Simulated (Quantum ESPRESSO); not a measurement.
**Quantum ESPRESSO run on Mg3Sn (Pm-3m, 4 atoms in the cell): self-consistent single point**

Method of the run: LDA (PZ), GBRV 1.5 ultrasoft (LDA) pseudopotentials (plane waves; Quantum ESPRESSO 7.5).

This input was run:

```fortran
&CONTROL
   calculation = 'scf'
   prefix = 'scf'
   outdir = './work'
   pseudo_dir = './'
   verbosity = 'high'
   tprnfor = .true.
   tstress = .true.
/
&SYSTEM
   ibrav = 0
   nat = 4
   ntyp = 2
   ecutwfc = 40
   ecutrho = 200
   occupations = 'smearing'
   smearing = 'methfessel-paxton'
   degauss = 0.0147
/
&ELECTRONS
   conv_thr = 1.0d-10
   mixing_beta = 0.5
/
ATOMIC_SPECIES
Mg    24.3050  mg_lda_v1.4.uspp.F.UPF
Sn   118.7100  sn_lda_v1.4.uspp.F.UPF
ATOMIC_POSITIONS {crystal}
Mg    0.5000000000    0.5000000000    0.0000000000
Mg    0.0000000000    0.5000000000    0.5000000000
Mg    0.5000000000    0.0000000000    0.5000000000
Sn    0.0000000000    0.0000000000    0.0000000000
K_POINTS {automatic}
6 6 6  0 0 0
CELL_PARAMETERS {angstrom}
   4.4458600000     0.0000000000     0.0000000000
   0.0000000000     4.4458600000     0.0000000000
   0.0000000000     0.0000000000     4.4458600000
```

Log, with long lists cut:

```
     Message from routine setup:
     using ibrav=0 with symmetry is DISCOURAGED, use correct ibrav instead
     G-vector sticks info
     --------------------
     sticks:   dense  smooth     PW     G-vecs:    dense   smooth      PW
     Sum        1117     885    277                28353    20341    3407

     bravais-lattice index     =            0
     lattice parameter (alat)  =       8.4015  a.u.
     unit-cell volume          =     593.0126 (a.u.)^3
     number of atoms/cell      =            4
     number of atomic types    =            2
     number of electrons       =        44.00
     number of Kohn-Sham states=           26
     kinetic-energy cutoff     =      40.0000  Ry
     charge density cutoff     =     200.0000  Ry
     scf convergence threshold =      1.0E-10
     mixing beta               =       0.5000
     number of iterations used =            8  plain     mixing
     Exchange-correlation=  SLA  PZ   NOGX NOGC
                           (   1   1   0   0   0   0   0)

     crystal axes: (cart. coord. in units of alat)
               a(1) = (   1.000000   0.000000   0.000000 )
               a(2) = (   0.000000   1.000000   0.000000 )
               a(3) = (   0.000000   0.000000   1.000000 )

     reciprocal axes: (cart. coord. in units 2 pi/alat)
               b(1) = (  1.000000  0.000000  0.000000 )
               b(2) = (  0.000000  1.000000  0.000000 )
               b(3) = (  0.000000  0.000000  1.000000 )

     ./mg_lda_v1.4.uspp.F.UPF
     Pseudo is Ultrasoft, Zval = 10.0
     Using radial grid of  821 points,  7 beta functions with:
     Q(r) pseudized with  8 coefficients,  rinner =    1.200   1.200   1.200
                                                       1.200   1.200

     ./sn_lda_v1.4.uspp.F.UPF
     Pseudo is Ultrasoft + core correction, Zval = 14.0
     Using radial grid of  891 points,  6 beta functions with:
     Q(r) pseudized with  8 coefficients,  rinner =    1.350   1.350   1.350
                                                       1.350   1.350

     atomic species   valence    mass     pseudopotential
     Mg               10.00    24.30500     Mg( 1.00)
     Sn               14.00   118.71000     Sn( 1.00)

     48 Sym. Ops., with inversion, found

   Cartesian axes

     site n.     atom                  positions (alat units)
         1        Mg     tau(   1) = (   0.5000000   0.5000000   0.0000000  )
         2        Mg     tau(   2) = (   0.0000000   0.5000000   0.5000000  )
         3        Mg     tau(   3) = (   0.5000000   0.0000000   0.5000000  )
         4        Sn     tau(   4) = (   0.0000000   0.0000000   0.0000000  )

   Crystallographic axes

     site n.     atom                  positions (cryst. coord.)
         1        Mg     tau(   1) = (  0.5000000  0.5000000  0.0000000  )
         2        Mg     tau(   2) = (  0.0000000  0.5000000  0.5000000  )
         3        Mg     tau(   3) = (  0.5000000  0.0000000  0.5000000  )
         4        Sn     tau(   4) = (  0.0000000  0.0000000  0.0000000  )

     number of k points=    20  Methfessel-Paxton smearing, width (Ry)=  0.0147
                       cart. coord. in units 2pi/alat
        k(    1) = (   0.0000000   0.0000000   0.0000000), wk =   0.0092593
        k(    2) = (   0.0000000   0.0000000   0.1666667), wk =   0.0555556
        k(    3) = (   0.0000000   0.0000000   0.3333333), wk =   0.0555556
   [... 17 lines left out ...]

     Dense  grid:    28353 G-vectors     FFT dimensions: (  40,  40,  40)

     Smooth grid:    20341 G-vectors     FFT dimensions: (  36,  36,  36)

     Initial potential from superposition of free atoms

     starting charge      42.0994, renormalised to      44.0000

     Self-consistent Calculation

     iteration #  1     ecut=    40.00 Ry     beta= 0.50
     Davidson diagonalization with overlap

---- Real-time Memory Report at c_bands before calling an iterative solver
           139 MiB given to the printing process from OS
            49 MiB allocation reported by mallinfo(arena+hblkhd)
------------------
     ethr =  1.00E-02,  avg # of iterations =  7.3

     total energy              =    -533.96619864 Ry
     estimated scf accuracy    <       1.29817620 Ry

     iteration #  2     ecut=    40.00 Ry     beta= 0.50
     Davidson diagonalization with overlap

---- Real-time Memory Report at c_bands before calling an iterative solver
           167 MiB given to the printing process from OS
            59 MiB allocation reported by mallinfo(arena+hblkhd)
------------------
     ethr =  2.95E-03,  avg # of iterations =  2.0

     total energy              =    -534.11655796 Ry
     estimated scf accuracy    <       0.06702534 Ry

     iteration #  3     ecut=    40.00 Ry     beta= 0.50
     Davidson diagonalization with overlap

---- Real-time Memory Report at c_bands before calling an iterative solver
           167 MiB given to the printing process from OS
            60 MiB allocation reported by mallinfo(arena+hblkhd)
------------------
     ethr =  1.52E-04,  avg # of iterations =  3.3

     total energy              =    -534.12388245 Ry
     estimated scf accuracy    <       0.00561773 Ry

   [... 5 blocks of this kind left out ...]

     iteration #  9     ecut=    40.00 Ry     beta= 0.50
     Davidson diagonalization with overlap

---- Real-time Memory Report at c_bands before calling an iterative solver
           170 MiB given to the printing process from OS
            64 MiB allocation reported by mallinfo(arena+hblkhd)
------------------
     ethr =  9.98E-11,  avg # of iterations =  2.8

     total energy              =    -534.12420702 Ry
     estimated scf accuracy    <          9.3E-10 Ry

     iteration # 10     ecut=    40.00 Ry     beta= 0.50
     Davidson diagonalization with overlap

---- Real-time Memory Report at c_bands before calling an iterative solver
           171 MiB given to the printing process from OS
            64 MiB allocation reported by mallinfo(arena+hblkhd)
------------------
     ethr =  2.12E-12,  avg # of iterations =  2.9

     End of self-consistent calculation

          k = 0.0000 0.0000 0.0000 (  2517 PWs)   bands (ev):

   -67.8732 -67.8694 -67.8694 -35.3188 -35.3188 -35.3188 -35.3040 -35.3040
   -35.3040 -35.2926 -35.2926 -35.2926 -13.3263 -13.3263 -13.3216 -13.3216
   -13.3216  -1.6553   5.5603   6.0549   6.0549   6.0549   8.3734   8.3734
    12.8674  12.8674

     occupation numbers
     1.0000   1.0000   1.0000   1.0000   1.0000   1.0000   1.0000   1.0000
     1.0000   1.0000   1.0000   1.0000   1.0000   1.0000   1.0000   1.0000
     1.0000   1.0000   1.0000   1.0000   1.0000   1.0000  -0.0000  -0.0000
    -0.0000  -0.0000

          k = 0.0000 0.0000 0.1667 (  2529 PWs)   bands (ev):

   -67.8730 -67.8696 -67.8694 -35.3178 -35.3178 -35.3171 -35.3043 -35.3043
   -35.3041 -35.2944 -35.2933 -35.2933 -13.3262 -13.3236 -13.3223 -13.3223
   -13.3216  -1.4770   4.1058   6.2359   6.2359   6.5981   8.5640   9.8968
    11.4350  11.5117

     occupation numbers
     1.0000   1.0000   1.0000   1.0000   1.0000   1.0000   1.0000   1.0000
     1.0000   1.0000   1.0000   1.0000   1.0000   1.0000   1.0000   1.0000
     1.0000   1.0000   1.0000   1.0000   1.0000   1.0000  -0.0000  -0.0000
    -0.0000  -0.0000

   [... 18 blocks of this kind left out ...]

     the Fermi energy is     7.6738 ev

!    total energy              =    -534.12420702 Ry
     estimated scf accuracy    <          8.3E-11 Ry
     smearing contrib. (-TS)   =      -0.00038101 Ry
     internal energy E=F+TS    =    -534.12382601 Ry

     The total energy is F=E-TS. E is the sum of the following terms:
     one-electron contribution =    -357.90085859 Ry
     hartree contribution      =     182.84970785 Ry
     xc contribution           =     -91.72257820 Ry
     ewald contribution        =    -267.35009708 Ry

     convergence has been achieved in  10 iterations

     Forces acting on atoms (cartesian axes, Ry/au):

     atom    1 type  1   force =     0.00000000    0.00000000    0.00000000
   [... zero for the other atoms too ...]

     Total force =     0.000000     Total SCF correction =     0.000000

          total   stress  (Ry/bohr**3)                   (kbar)     P=      -16.96
  -0.00011526   0.00000000   0.00000000          -16.96        0.00        0.00
   0.00000000  -0.00011526   0.00000000            0.00      -16.96        0.00
   0.00000000   0.00000000  -0.00011526            0.00        0.00      -16.96

   JOB DONE.
```

The run converged in 10 iterations.

The starting cell comes from a database of computed structures (which also holds hypothetical and non-ambient phases and stackings), without a prior relaxation at this level.
